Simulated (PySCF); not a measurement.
Vertical excitations of a molecule C3H5BO3 from TDA-PBE/def2-SVPD (PySCF 2.14.0), as energy in eV (oscillator strength): 5.15 (0.004), 5.72 (0.002), 5.98 (0.040), 5.99 (0.289), 6.17 (0.000), 6.36 (0.055), 6.85 (0.000), 6.93 (0.002), 7.03 (0.002), 7.05 (0.074). Lowest triplet (TDA): 3.64 eV. Geometry optimised at PBE0-D3(BJ)/def2-SVP. Other conformers were not sampled.

Question: Pick the molecule that these values belong to.
(A) COC1=CB(O)O1
(B) CB1OC(C=O)O1
(C) OB(O)C1=COC1
(D) C=C1OB(CO)O1

Answer: C, OB(O)C1=COC1
